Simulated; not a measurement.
Consider the following.

```
SnS
1.0
    4.93113     0.00000     0.00000
   -2.46556     4.27048     0.00000
    0.00000     0.00000     5.91739
Sn S
2 2
Cartesian
  2.46556   1.42349   0.26247
  0.00000   2.84699   3.22116
  2.46556   1.42349   3.43708
  0.00000   2.84699   0.47839
```

Task: Determine the space group and list the independent atoms.

Result: Hexagonal, point group 6mm, Pearson symbol hP4; the primitive cell holds 4 atoms. Sites, in one of the equivalent choices of origin:

Space group P6₃mc (No. 186); a = b = 4.931 Å, c = 5.917 Å, α = β = 90.00°, γ = 120.00°

| atom | site | symmetry | x | y | z |
|---|---|---|---|---|---|
| Sn | 2b | 3m. | 0.6667 | 0.3333 | 0.0444 |
| S | 2b | 3m. | 0.3333 | 0.6667 | 0.0808 |

Relaxed structure: PBE, not spin-polarised, no dispersion term. The cell is a decorated prototype, which may or may not be a known phase. Analysis: spglib and pymatgen, 0.01 Å.
